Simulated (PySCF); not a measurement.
Gas-phase reaction: CO2 + NO ⇌ CO + NO2

Computed with PySCF (xtb for GFN2) and rigid-rotor harmonic-oscillator thermochemistry at 1 bar. 'Table' is the NASA 1993 thermochemical table (part measured, part estimated). † marks an energy on the PBE0/def2-TZVP geometry and frequencies; other levels use their own. 6-31G* has spherical d functions here. Open shells (unrestricted): NO (multiplicity 2), NO2 (multiplicity 2); the rest are closed-shell singlets. GFN2 has no spin-polarisation term. Spin-orbit splitting is ignored; it lowers the true energy and changes the entropy of NO. B3LYP is the form with VWN-RPA correlation.

Levels: a) B3LYP/6-31G*; b) HF/def2-TZVP†; c) PBE/def2-TZVP†; d) GFN2-xTB; e) M06-2X/def2-TZVP†.

Order the levels by the distance of their ΔH°(298 K) from the table for this reaction, closest first.

a (-1 kJ), e (+12 kJ), c (-22 kJ), d (+55 kJ), b (+64 kJ)

The table gives 226 kJ. The order holds for this reaction alone, and for the 1993 entries, some of which have been revised since.
